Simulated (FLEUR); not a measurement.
Entries from a set of simulations; values are calculated unless marked as measured.

**CrFe15 (bcc Fe15Cr1): which magnetic order is lowest**

It takes space group Pm-3m (No. 221, cubic). Conventional cell: a = 5.734 Å, b = 5.734 Å, c = 5.734 Å, α = 90.00°, β = 90.00°, γ = 90.00°. Nearest to Cr lie 8 Fe at 2.48 Å. Nearest to Fe lie 7 Fe at 2.48 Å and 1 Cr at 2.48 Å. Nearest to Fe lie 8 Fe at 2.48 Å. Fe has 8 Fe at 2.48 Å nearest. Nearest to Fe lie 8 Fe at 2.48 Å. ordered model alloy on an ideal lattice, lattice constant by linear interpolation, atoms not relaxed. Farther neighbours are not listed.

```
method                             : PBE; all-electron FLAPW, Dirac cores, scalar-relativistic bands
program                            : FLEUR MaX-R8.1
settings of one run                : kmax 3.6 1/bohr, gmax 10.8 1/bohr, muffin tin radii Cr: 2.29, Fe: 2.29 bohr, lmax Cr: [8, 6], Fe: [8, 6], hist occupations, smearing width 0.05 eV, mixer Anderson, mixing 0.05, max iterations 90, stop 2.00e-5 me/bohr³, collinear spin, 7×7×7 k-mesh, mesh matched on, starting moments on Cr and Fe, summing to 35 μB
cost                               : 2 runs, 23 min in all on 4 MPI ranks of Arm Neoverse N1, shared host (the runs of this entry)
notes                              : The structure was built from a prototype and need not be the compound’s stable phase. The run is spin-polarised, with a total moment of 32.69 μB a cell.
lowest state found                 : ferrimagnetic (initial ferri -+++++++++++++++)
largest site spin moment           : 2.59 μB
next finished state                : non-magnetic, 528 meV a seeded atom higher
energy gained by spin polarisation : 528 meV a seeded atom
```

The lowest state found is ferrimagnetic, reached from the start ferri -+++++++++++++++, with moments up to 2.59 μB. Only 2 starts were tried; other patterns of signs, canted and longer-period orders were not.

[Logs and program files are shortened in this print: banners, set-up blocks, solver, clock and traceback lines can be left out without a mark of their own.]

[Logs are printed without paths, hosts, clocks, repeated set-up lines and the standing remarks that a program may print on its own settings, such as how far it seeks lower states.]

[Hosts, paths, dates, database ids (printed as entryN), source tags and the programs' standing remarks are cut or masked in the printed files.]

[Where a cell is said to come from a database of computed structures, the database is the Materials Project.]
